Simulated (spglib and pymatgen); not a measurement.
**FeSbAs structure problem**

```
CELL_PARAMETERS angstrom
      3.05096     0.00000     0.00000
      0.00000     5.56334     0.00000
      0.00000     0.00000     6.26731
ATOMIC_POSITIONS crystal
  Fe 0.00000 0.27338 0.69205
  Fe 0.50000 0.72662 0.19205
  Sb 0.00000 0.07066 0.05741
  Sb 0.50000 0.92934 0.55741
  As 0.00000 0.44183 0.34294
  As 0.50000 0.55817 0.84294
```

### Question
Give the reciprocal lattice vectors (with 2π) and the volume of the Brillouin zone.

### Answer
rows in 1/Å:
```
2.0594  0.0000  0.0000
0.0000  1.1294  0.0000
0.0000  0.0000  1.0025
```

Zone volume 2.332 Å⁻³.

### Question
Reduce the Γ-centred 8×4×4 Monkhorst–Pack mesh by symmetry and time reversal: how many points are left?

### Answer
45 of 128.

Coordinates from mp-988996 of the Materials Project (computed, not measured). Worked out with spglib and pymatgen to 0.01 Å.
